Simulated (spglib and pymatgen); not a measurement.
Space group R-3m, hexagonal axes (No. 166); a = b = 4.862 Å, c = 26.223 Å, α = β = 90.00°, γ = 120.00°

| atom | site | symmetry | x | y | z |
|---|---|---|---|---|---|
| Ta | 6c | 3m | 0.0000 | 0.0000 | 0.1664 |
| Ta | 6c | 3m | 0.0000 | 0.0000 | 0.3453 |
| Ta | 6c | 3m | 0.0000 | 0.0000 | 0.4494 |
| Fe | 3a | -3m | 0.0000 | 0.0000 | 0.0000 |
| Fe | 18h | .m | 0.3298 | 0.1649 | 0.0750 |

Q: Expand the sites to the full conventional cell.

A: 39 atoms, in fractional coordinates:

| atom | x | y | z |
|---|---|---|---|
| Ta | 0.0000 | 0.0000 | 0.1664 |
| Ta | 0.0000 | 0.0000 | 0.8336 |
| Ta | 0.3333 | 0.6667 | 0.5003 |
| Ta | 0.3333 | 0.6667 | 0.8331 |
| Ta | 0.6667 | 0.3333 | 0.1669 |
| Ta | 0.6667 | 0.3333 | 0.4997 |
| Ta | 0.0000 | 0.0000 | 0.3453 |
| Ta | 0.0000 | 0.0000 | 0.6547 |
| Ta | 0.3333 | 0.6667 | 0.0120 |
| Ta | 0.3333 | 0.6667 | 0.3214 |
| Ta | 0.6667 | 0.3333 | 0.6786 |
| Ta | 0.6667 | 0.3333 | 0.9880 |
| Ta | 0.0000 | 0.0000 | 0.4494 |
| Ta | 0.0000 | 0.0000 | 0.5506 |
| Ta | 0.3333 | 0.6667 | 0.1161 |
| Ta | 0.3333 | 0.6667 | 0.2173 |
| Ta | 0.6667 | 0.3333 | 0.7827 |
| Ta | 0.6667 | 0.3333 | 0.8839 |
| Fe | 0.0000 | 0.0000 | 0.0000 |
| Fe | 0.3333 | 0.6667 | 0.6667 |
| Fe | 0.6667 | 0.3333 | 0.3333 |
| Fe | 0.0035 | 0.5018 | 0.5917 |
| Fe | 0.1649 | 0.3298 | 0.9250 |
| Fe | 0.1649 | 0.8351 | 0.9250 |
| Fe | 0.1684 | 0.3369 | 0.7417 |
| Fe | 0.1684 | 0.8316 | 0.7417 |
| Fe | 0.3298 | 0.1649 | 0.0750 |
| Fe | 0.3369 | 0.1684 | 0.2583 |
| Fe | 0.4982 | 0.5018 | 0.5917 |
| Fe | 0.4982 | 0.9965 | 0.5917 |
| Fe | 0.5018 | 0.0035 | 0.4083 |
| Fe | 0.5018 | 0.4982 | 0.4083 |
| Fe | 0.6631 | 0.8316 | 0.7417 |
| Fe | 0.6702 | 0.8351 | 0.9250 |
| Fe | 0.8316 | 0.1684 | 0.2583 |
| Fe | 0.8316 | 0.6631 | 0.2583 |
| Fe | 0.8351 | 0.1649 | 0.0750 |
| Fe | 0.8351 | 0.6702 | 0.0750 |
| Fe | 0.9965 | 0.4982 | 0.4083 |

Structure: Materials Project mp-1104956, relaxed with DFT. Analysis: spglib and pymatgen, 0.01 Å.
